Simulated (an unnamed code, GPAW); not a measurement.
# Work function of 1T-SbSBr under In2Se2, AA' at several levels, part 2 of 4

Aim: the work function of both faces of 1T-SbSBr under In2Se2, AA', and its spread over functionals and bases. Where a layer proves gapped, the work function hangs on where the smearing puts the Fermi level, and the band edges take its place.

GPAW 26.7.0 and the unnamed code; unnamed-code plane waves; layer without images along its normal, relaxation of atoms and in-plane cell, with D3(BJ) dispersion (the session's first sound run).

So far. Step 2 (Relaxation): The relaxation lowered the energy of the cell by 0.354 eV.

## 3. Plane waves, PBE

With the geometry fixed, the planar mean of the potential gives the vacuum level on each side.

This step: GPAW, PAW setups; slab in vacuum (GPAW 26.7.0).

The cell differs from the one that the last finished run ended in (c 45.789 → 25.614 Å).

Contents of run.py:

```python
import json
import numpy as np
from ase import Atoms
from gpaw import GPAW, PW

slab = Atoms(
    ['Br', 'Sb', 'S', 'Se', 'In', 'In', 'Se'],
    positions=[
        [1.99656, 1.15271, 7.00000],
        [0.00000, -0.00000, 8.91688],
        [-0.00000, 2.30542, 10.27959],
        [0.00000, -0.00000, 13.19743],
        [-0.00000, 2.30542, 14.50744],
        [-0.00000, 2.30542, 17.30060],
        [0.00000, -0.00000, 18.61400]],
    cell=[[3.99311, -0.0, -0.0], [-1.99656, 3.45814, 0.0], [-0.0, -0.0, 25.614]],
    pbc=[True, True, False])

slab.calc = GPAW(mode=PW(400), xc='PBE', kpts={'size': (9, 9, 1), 'gamma': True},
                 occupations={'name': 'fermi-dirac', 'width': 0.05}, nbands='140%',
                 convergence={'density': 1e-05}, maxiter=200,
                 poissonsolver={'dipolelayer': 'xy'},
                 symmetry={'tolerance': 1e-3}, txt='slab.txt')
result = {}
energy = slab.get_potential_energy()
fermi = slab.calc.get_fermi_level()
v = slab.calc.get_electrostatic_potential().mean((0, 1)) - fermi
n = slab.calc.get_pseudo_density().mean((0, 1))
L = slab.cell[2, 2]
z = np.arange(len(v)) * L / len(v)
low, high = slab.positions[:, 2].min(), slab.positions[:, 2].max()
below, above = np.interp([low - 4.8, high + 4.8], z, v)
slopes = [np.interp(x, z, np.gradient(v, z)) for x in (low - 4.8, high + 4.8)]
eps = np.array([[slab.calc.get_eigenvalues(k, s) for k in range(len(slab.calc.get_ibz_k_points()))]
                for s in range(slab.calc.get_number_of_spins())]) - fermi
top, bottom = eps[eps < 0].max(), eps[eps > 0].min()
dipole = slab.get_dipole_moment()[2]
print(f'energy {energy:.4f} eV, Fermi level {fermi:.4f} eV, dipole {dipole:.5f} e A')
print(f'potential 4.8 A off the faces, from the Fermi level: lower {below:.4f} eV, upper {above:.4f} eV')
print(f'slope of the potential there: lower {slopes[0]:.5f}, upper {slopes[1]:.5f} eV/A')
print(f'nearest levels on the mesh: {top:.4f} and {bottom:.4f} eV')
print('magnetic moment', round(slab.get_magnetic_moment(), 3))
result.update(energy=energy, fermi=fermi, dipole=dipole, below=below, above=above, slopes=slopes, edges=[top, bottom],
              z=z.tolist(), v=v.tolist(), n=n.tolist(), positions=slab.positions.tolist(),
              forces=slab.get_forces(apply_constraint=False).tolist(), moments=slab.get_magnetic_moments().tolist())
json.dump(result, open('result.json', 'w'))
```

On the command line:

```console
$ OMP_NUM_THREADS=1 OPENBLAS_NUM_THREADS=1 python run.py
```

What it wrote:

```text
energy -25.4685 eV, Fermi level 0.3369 eV, dipole 0.00819 e A
potential 4.8 A off the faces, from the Fermi level: lower 5.3521 eV, upper 5.2418 eV
slope of the potential there: lower -0.00011, upper 0.00013 eV/A
nearest levels on the mesh: -0.5410 and 0.4422 eV
magnetic moment 0.0
```

This step gave:

```yaml
dipole_along_the_normal: 0.008189 e·Å
levels_nearest_the_fermi_level_on_the_mesh: -0.5410, 0.4422 eV from the Fermi level
upper_work_function: 5.242 eV
lower_work_function: 5.352 eV
upper_ionisation_energy: 5.783 eV
```

The electrostatic potential energy of an electron (without an applied field's), less the Fermi level, planar mean oscillates, so the rows of the table below give means over windows of 2.03 Å about each position, cut where the curve ends. Its maxima inside the range that stand out by 2 % of the span (Å: eV): 7.9: -0.884, 9.7: -6.16, 11.7: 4.38, 13.9: -6.65, 15.9: 2.31, 17.9: -6.58. Its minima: 7.0: -10.3, 9.0: -15.3, 10.2: -11.7, 13.2: -13.6, 14.5: -12.9, 17.3: -12.9, 18.6: -13.5.

The electrostatic potential energy of an electron (without an applied field's), less the Fermi level, planar mean by z; means over each step:

```
z (Å)  electrostatic potential energy of an electron (without an applied field's), less the Fermi level, planar mean (eV)
 1.01                                                                                                                5.35
 3.04                                                                                                                5.35
 5.08                                                                                                                5.01
 7.11                                                                                                               -3.88
 9.14                                                                                                               -9.50
11.17                                                                                                              -0.281
13.20                                                                                                               -6.58
15.23                                                                                                               -3.83
17.26                                                                                                               -7.05
19.29                                                                                                               -2.51
21.32                                                                                                                5.20
23.35                                                                                                                5.24
25.38                                                                                                                5.25
```

The pseudo valence density, planar mean oscillates, so the rows of the table below give means over windows of 1 Å about each position, cut where the curve ends. Its maxima inside the range that stand out by 2 % of the span (Å: e/Å³): 7.5: 0.310, 9.0: 1.15, 12.8: 0.277, 14.5: 1.01, 17.3: 1.01, 19.0: 0.277. Its minima: 7.9: 0.227, 11.7: 0.0456, 13.2: 0.180, 16.0: 0.0820, 18.6: 0.182.

Pseudo valence density, planar mean against z; means over each step:

z (Å), pseudo valence density, planar mean (e/Å³) and a bar:
```
        3       0.00 
        4       0.00 
        5       0.01 
        6       0.11 ####
        7       0.29 ###########
        8       0.29 ###########
        9       0.81 ##############################
       10       0.34 #############
       11       0.17 ######
       12       0.09 ###
       13       0.24 #########
       14       0.58 #####################
       15       0.45 #################
       16       0.10 ####
       17       0.60 ######################
       18       0.45 #################
       19       0.21 ########
       20       0.04 ##
       21       0.00 
       22       0.00 
       23       0.00
```

Force by atom:

```
atom  x (eV/Å)  y (eV/Å)  z (eV/Å)    size
 Br1    0.0000    0.0000   -0.0768  0.0768
 Sb2    0.0000    0.0000   -0.0639  0.0639
  S3    0.0000    0.0000   -0.0288  0.0288
 Se4    0.0000    0.0000    0.0526  0.0526
 In5    0.0000    0.0000    0.0125  0.0125
 In6    0.0000    0.0000    0.0522  0.0522
 Se7    0.0000    0.0000    0.0512  0.0512
```

The layer is gapped, so the Fermi level lies somewhere inside the gap, set by smearing and numerics, and these work functions are no property of the material; the band edges below the vacuum level are. The potential is flat to 1.3e-4 eV/Å where it is read, so the vacuum is wide enough. The geometry is the other program's minimum (found with a dispersion term); here the largest force on a free atom is 0.077 eV/Å.

## 4. OptPBE vdW: xc = "optPBE-vdW"

The same geometry under optPBE-vdW, to see how far the functional moves the levels against the vacuum (the van der Waals functionals take revPBE setups).

run.py, as its differences from that of step 3:

```diff
@@ -18,3 +18,3 @@
 
-slab.calc = GPAW(mode=PW(400), xc='PBE', kpts={'size': (9, 9, 1), 'gamma': True},
+slab.calc = GPAW(mode=PW(400), xc='optPBE-vdW', kpts={'size': (9, 9, 1), 'gamma': True},
                  occupations={'name': 'fermi-dirac', 'width': 0.05}, nbands='140%',
```

What it wrote:

```text
energy -111.9173 eV, Fermi level 0.2351 eV, dipole 0.00722 e A
potential 4.8 A off the faces, from the Fermi level: lower 5.5494 eV, upper 5.4517 eV
slope of the potential there: lower -0.00013, upper 0.00018 eV/A
nearest levels on the mesh: -0.5596 and 0.4610 eV
magnetic moment 0.0
```

Numbers from this step:

```
dipole along the normal                    : 0.007217 e·Å
levels nearest the Fermi level on the mesh : -0.5596, 0.4610 eV from the Fermi level
upper work function                        : 5.452 eV
lower work function                        : 5.549 eV
upper ionisation energy                    : 6.011 eV
```

The electrostatic potential energy of an electron (without an applied field's), less the Fermi level, planar mean oscillates, so the rows of the table below give means over windows of 2.03 Å about each position, cut where the curve ends. Its maxima inside the range that stand out by 2 % of the span (Å: eV): 7.9: -0.920, 9.7: -6.17, 11.7: 4.47, 13.9: -6.65, 15.9: 2.25, 17.9: -6.58. Its minima: 7.0: -10.2, 9.0: -15.4, 10.2: -11.7, 13.2: -13.5, 14.5: -12.9, 17.3: -12.9, 18.6: -13.5.

Electrostatic potential energy of an electron (without an applied field's), less the Fermi level, planar mean against z; means over each step:

```
z (Å)  electrostatic potential energy of an electron (without an applied field's), less the Fermi level, planar mean (eV)
 1.01                                                                                                                5.54
 3.04                                                                                                                5.55
 5.08                                                                                                                5.18
 7.11                                                                                                               -3.85
 9.14                                                                                                               -9.54
11.17                                                                                                              -0.208
13.20                                                                                                               -6.54
15.23                                                                                                               -3.86
17.26                                                                                                               -7.06
19.29                                                                                                               -2.42
21.32                                                                                                                5.40
23.35                                                                                                                5.45
25.38                                                                                                                5.46
```

The pseudo valence density, planar mean oscillates, so the rows of the table below give means over windows of 1 Å about each position, cut where the curve ends. Its maxima inside the range that stand out by 2 % of the span (Å: e/Å³): 7.5: 0.310, 9.0: 1.15, 12.8: 0.277, 14.5: 1.01, 17.3: 1.01, 19.0: 0.277. Its minima: 7.9: 0.226, 11.7: 0.0459, 13.2: 0.180, 16.0: 0.0812, 18.6: 0.182.

Table of pseudo valence density, planar mean by z; means over each step:

```
z (Å)  pseudo valence density, planar mean (e/Å³)
    3                                      1.5e-5
    4                                      3.0e-4
    5                                     0.00638
    6                                       0.114
    7                                       0.290
    8                                       0.288
    9                                       0.810
   10                                       0.339
   11                                       0.169
   12                                      0.0870
   13                                       0.237
   14                                       0.576
   15                                       0.448
   16                                       0.101
   17                                       0.599
   18                                       0.451
   19                                       0.215
   20                                      0.0450
   21                                     0.00255
   22                                      1.7e-4
   23                                      1.1e-5
```

Force by atom:

```
atom  x (eV/Å)  y (eV/Å)  z (eV/Å)   size
 Br1     0.000     0.000    -0.256  0.256
 Sb2     0.000     0.000    -0.079  0.079
  S3     0.000     0.000     0.211  0.211
 Se4     0.000     0.000    -0.203  0.203
 In5     0.000     0.000     0.089  0.089
 In6     0.000     0.000    -0.033  0.033
 Se7     0.000     0.000     0.272  0.272
```

The highest filled level lies 0.560 eV under the Fermi level, so the ionisation energy from the upper face is 5.452 + 0.560 = 6.011 eV, against 5.783 eV in the base run.

## 5. Self-consistent run: xc = "revPBE"

The same geometry under revPBE, to see how far the functional moves the levels against the vacuum.

run.py, as its differences from that of step 4:

```diff
@@ -18,3 +18,3 @@
 
-slab.calc = GPAW(mode=PW(400), xc='optPBE-vdW', kpts={'size': (9, 9, 1), 'gamma': True},
+slab.calc = GPAW(mode=PW(400), xc='revPBE', kpts={'size': (9, 9, 1), 'gamma': True},
                  occupations={'name': 'fermi-dirac', 'width': 0.05}, nbands='140%',
```

What it wrote:

```text
energy -23.5562 eV, Fermi level 0.4487 eV, dipole 0.00782 e A
potential 4.8 A off the faces, from the Fermi level: lower 5.2377 eV, upper 5.1322 eV
slope of the potential there: lower -0.00011, upper 0.00014 eV/A
nearest levels on the mesh: -0.5681 and 0.4700 eV
magnetic moment 0.0
```

This step gave:

```
dipole along the normal                    : 0.007820 e·Å
levels nearest the Fermi level on the mesh : -0.5681, 0.4700 eV from the Fermi level
upper work function                        : 5.132 eV
lower work function                        : 5.238 eV
upper ionisation energy                    : 5.700 eV
```

Table of electrostatic potential energy of an electron (without an applied field's), less the Fermi level, planar mean by z:

```
z (Å)  electrostatic potential energy of an electron (without an applied field's), less the Fermi level, planar mean (eV)
  0.0                                                                                                                5.19
  0.5                                                                                                                5.24
  1.0                                                                                                                5.24
  1.5                                                                                                                5.24
  2.0                                                                                                                5.24
  2.5                                                                                                                5.24
  3.0                                                                                                                5.24
  3.5                                                                                                                5.24
  4.0                                                                                                                5.23
  4.5                                                                                                                5.22
  5.0                                                                                                                5.17
  5.5                                                                                                                4.90
  6.0                                                                                                                3.58
  6.5                                                                                                               -2.19
  7.0                                                                                                               -10.3
  7.5                                                                                                               -3.73
  8.0                                                                                                               -1.39
  8.5                                                                                                               -9.02
  9.0                                                                                                               -15.1
  9.5                                                                                                               -7.47
 10.0                                                                                                               -9.03
 10.5                                                                                                               -8.12
 11.0                                                                                                                1.48
 11.5                                                                                                                4.09
 12.0                                                                                                                3.82
 12.5                                                                                                               0.282
 13.0                                                                                                               -10.6
 13.5                                                                                                               -10.2
 14.0                                                                                                               -7.63
 14.5                                                                                                               -13.0
 15.0                                                                                                               -5.49
 15.5                                                                                                               0.895
 16.0                                                                                                                2.10
 16.5                                                                                                              -0.763
 17.0                                                                                                               -9.31
 17.5                                                                                                               -11.7
 18.0                                                                                                               -6.71
 18.5                                                                                                               -13.0
 19.0                                                                                                               -5.66
 19.5                                                                                                                2.34
 20.0                                                                                                                4.49
 20.5                                                                                                                4.99
 21.0                                                                                                                5.10
 21.5                                                                                                                5.12
 22.0                                                                                                                5.13
 22.5                                                                                                                5.13
 23.0                                                                                                                5.13
 23.5                                                                                                                5.13
 24.0                                                                                                                5.13
 24.5                                                                                                                5.13
 25.0                                                                                                                5.13
 25.5                                                                                                                5.17
```

The highest filled level lies 0.568 eV under the Fermi level, so the ionisation energy from the upper face is 5.132 + 0.568 = 5.700 eV, against 5.783 eV in the base run.

[end of part 2 of 4]

[Logs are printed without paths, hosts, clocks, repeated set-up lines and the standing remarks that a program may print on its own settings, such as how far it seeks lower states.]

[Hosts, paths, dates, database ids (printed as entryN), source tags and the programs' standing remarks are cut or masked in the printed files.]
